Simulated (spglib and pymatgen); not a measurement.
Simulated powder pattern, Cu Kα1, λ = 1.54056 Å (kinematic, ideal powder, no thermal factors, no anomalous dispersion; the 14 strongest lines at most, above 1 %, up to 2θ = 90°):

```
2θ (°)  I/Imax (%)
------  ----------
10.90           14
19.82           21
26.18           18
33.06          100
34.39           48
38.13           14
38.88           33
40.27           22
41.25           39
48.67           22
57.97           20
59.01           15
68.64           19
70.02           12
```

Q: To which candidate does the pattern belong?
A) Nd(FeGe)2, I4/mmm (No. 139), a = b = 4.0078 Å, c = 10.9223 Å, α = β = γ = 90.00°
B) NdB2Ir3, P6/mmm (No. 191), a = b = 5.6557 Å, c = 2.9674 Å, α = β = 90.00°, γ = 120.00°
C) NdGe2Ir, Immm (No. 71), a = 4.3733 Å, b = 8.9513 Å, c = 16.2249 Å, α = β = γ = 90.00°
D) NdSnIr, P-62m (No. 189), a = b = 7.4437 Å, c = 4.1890 Å, α = β = 90.00°, γ = 120.00°

A: C, NdGe2Ir, Immm (No. 71), a = 4.3733 Å, b = 8.9513 Å, c = 16.2249 Å, α = β = γ = 90.00°

Other candidates: NdB2Ir3, DFT-relaxed, Materials Project mp-1025068; Nd(FeGe)2, DFT-relaxed, Materials Project mp-20785; NdSnIr, DFT-relaxed, Materials Project mp-1205749.

Coordinates from mp-542593 of the Materials Project (computed, not measured). Analysis: spglib and pymatgen, 0.01 Å.
